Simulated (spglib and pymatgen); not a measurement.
Simulated powder pattern, Fe Kα, λ = 1.93735 Å (kinematic, ideal powder, no thermal factors, no anomalous dispersion; the 14 strongest lines at most, above 1 %, up to 2θ = 90°):

| 2θ (°) | I/Imax (%) |
|---|---|
| 21.24 | 100 |
| 22.96 | 48 |
| 41.16 | 43 |
| 41.84 | 22 |
| 43.58 | 22 |
| 51.76 | 45 |
| 53.63 | 8.3 |
| 54.22 | 30 |
| 56.97 | 9.9 |
| 60.35 | 8.2 |
| 65.85 | 9.1 |
| 67.47 | 7.5 |
| 70.84 | 11 |
| 78.25 | 22 |

**Question.** To which candidate does the pattern belong?
(A) K4MnO4, P-1 (No. 2), a = 6.2393 Å, b = 6.4185 Å, c = 9.3805 Å, α = 78.41°, β = 71.38°, γ = 67.22°
(B) Sr4Cl6O, P6₃mc (No. 186), a = b = 9.5018 Å, c = 7.2381 Å, α = β = 90.00°, γ = 120.00°
(C) Mn2ClO3, Pnma (No. 62), a = 5.9359 Å, b = 6.6854 Å, c = 8.5024 Å, α = β = γ = 90.00°
(D) MnCO3, P-1 (No. 2), a = 3.8514 Å, b = 4.8673 Å, c = 6.2000 Å, α = 89.54°, β = 73.79°, γ = 89.89°

**Answer.** C, Mn2ClO3, Pnma (No. 62), a = 5.9359 Å, b = 6.6854 Å, c = 8.5024 Å, α = β = γ = 90.00°

Other candidates: Sr4Cl6O, DFT-relaxed, Materials Project mp-23321; MnCO3, DFT-relaxed, Materials Project mp-1078473; K4MnO4, DFT-relaxed, Materials Project mp-1211757.

Structure: Materials Project mp-1190593, relaxed with DFT. By spglib and pymatgen, symprec 0.01 Å.
